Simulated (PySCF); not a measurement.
Gas-phase reaction: H2SiO + 5 Si(OH)4 → 3 Si2O(OH)6 + 2 H2

Method: PySCF energies plus ideal-gas RRHO corrections (1 bar). † marks an energy on the PBE0/def2-TZVP geometry and frequencies; other levels use their own. All species are closed-shell singlets. No R ln 2 is added for the mirror-image form of Si2O(OH)6. H2SiO, Si2O(OH)6: computed as isolated molecules; such fragments, hydroxides, amides, oligomers or adducts are transient or little studied in the gas. The harmonic model lacks anharmonicity and excited electronic states, which grow with temperature; levels with a mode under 35 cm⁻¹ are left out. Internal rotation in Si(OH)4, Si2O(OH)6 is treated as a harmonic vibration of one conformer, which makes the entropy rough.

ΔH° and ΔS° at 298 K: PBE/def2-SVP -560 kJ, -306 J/K; PBE/def2-TZVP† -526 kJ, -265 J/K; PBE0/def2-SVP† -572 kJ, -265 J/K; r2SCAN/def2-TZVP† -602 kJ, -265 J/K; ωB97X-V/def2-TZVP† -605 kJ, -265 J/K.

With the heat capacities included, give log10 K (1 bar) at 500, 600, 800, 2000, 2500 K from PBE/def2-SVP, PBE/def2-TZVP†, PBE0/def2-SVP†, r2SCAN/def2-TZVP†, ωB97X-V/def2-TZVP†.


```csv
T (K),PBE/def2-SVP,PBE/def2-TZVP†,PBE0/def2-SVP†,r2SCAN/def2-TZVP†,ωB97X-V/def2-TZVP†
500,42.7,41.3,46.1,49.3,49.6
600,33.0,32.3,36.3,39.0,39.2
800,21.1,21.2,24.2,26.2,26.3
2000,0.3,1.8,3.0,3.9,3.9
2500,-2.3,-0.6,0.4,1.0,1.1
```
